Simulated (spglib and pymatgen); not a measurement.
Space group I4₁/acd, origin choice 1 (No. 142); a = b = 5.7381 Å, c = 32.0100 Å, α = β = γ = 90.00°

```json
[
 {"atom": "Nd", "site": "16d", "symmetry": "2..", "x": "0.0000", "y": "0.0000", "z": "0.1626"},
 {"atom": "Mo", "site": "8a", "symmetry": "-4..", "x": "0.0000", "y": "0.0000", "z": "0.0000"},
 {"atom": "O", "site": "16e", "symmetry": ".2.", "x": "0.2500", "y": "0.2436", "z": "0.1250"},
 {"atom": "O", "site": "32g", "symmetry": "1", "x": "0.3261", "y": "0.3310", "z": "0.0363"}
]
```

Q: How many optical modes are there at Γ, of which symmetry, and which show in IR and Raman spectra?

A: Point group 4/mmm, 36 atoms in the primitive cell, 108 modes. Γ = 5A1g + 6A2g + 6B1g + 7B2g + 15Eg + 6A1u + 7A2u + 5B1u + 6B2u + 15Eu. Acoustic: A2u + Eu. IR active: 6A2u + 14Eu. Raman active: 5A1g + 6B1g + 7B2g + 15Eg. Silent: 6A2g + 6A1u + 5B1u + 6B2u. (Labels as in phonopy's character tables, standard setting.)

The structure is the DFT-relaxed one (GGA, GGA+U or r2SCAN) of Materials Project entry mp-18494. Worked out with spglib and pymatgen to 0.01 Å.
